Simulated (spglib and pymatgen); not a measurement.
**LaNiGe$_{2}$ in Cmcm**

Space group Cmcm (No. 63); a = 4.322 Å, b = 16.890 Å, c = 4.231 Å, α = 90.00°, β = 90.00°, γ = 90.00°

| atom | site | symmetry | x | y | z |
|---|---|---|---|---|---|
| La | 4c | m2m | 0.0000 | 0.6090 | 0.2500 |
| Ni | 4c | m2m | 0.0000 | 0.1828 | 0.7500 |
| Ge | 4c | m2m | 0.0000 | 0.2500 | 0.2500 |
| Ge | 4c | m2m | 0.0000 | 0.0434 | 0.7500 |

Question: Decompose the zone-centre vibrations into irreducible representations and say which are IR or Raman active.

Answer: Point group mmm, 8 atoms in the primitive cell, 24 modes. Γ = 4Ag + 4B1g + 4B3g + 4B1u + 4B2u + 4B3u. Acoustic: B1u + B2u + B3u. IR active: 3B1u + 3B2u + 3B3u. Raman active: 4Ag + 4B1g + 4B3g. Silent: none. (Labels as in phonopy's character tables, standard setting.)

Coordinates from mp-21077 of the Materials Project (computed, not measured). By spglib and pymatgen, symprec 0.01 Å.
